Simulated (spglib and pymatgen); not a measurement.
```cif
data_C9Hf12N3
_chemical_formula_sum 'Hf12 C9 N3'
_space_group_name_H-M_alt 'R-3m :H'
_space_group_IT_number 166
_space_group_name_Hall '-R 3 2"'
_cell_length_a 3.25963
_cell_length_b 3.25963
_cell_length_c 31.88454
_cell_angle_alpha 90.000
_cell_angle_beta 90.000
_cell_angle_gamma 120.000
loop_
_atom_site_label
_atom_site_type_symbol
_atom_site_symmetry_multiplicity
_atom_site_Wyckoff_symbol
_atom_site_fract_x
_atom_site_fract_y
_atom_site_fract_z
_atom_site_occupancy
Hf1 Hf 6 c 0.00000 0.00000 0.12554 1
Hf2 Hf 6 c 0.00000 0.00000 0.37621 1
C1 C 6 c 0.00000 0.00000 0.25183 1
C2 C 3 b 0.00000 0.00000 0.50000 1
N1 N 3 a 0.00000 0.00000 0.00000 1
```

Q: How many optical modes are there at Γ, of which symmetry, and which show in IR and Raman spectra?

A: Point group -3m, 8 atoms in the primitive cell, 24 modes. Γ = 3A1g + 3Eg + 5A2u + 5Eu. Acoustic: A2u + Eu. IR active: 4A2u + 4Eu. Raman active: 3A1g + 3Eg. Silent: none. (Labels as in phonopy's character tables, standard setting.)

Coordinates from mp-1224399 of the Materials Project (computed, not measured). Worked out with spglib and pymatgen to 0.01 Å.
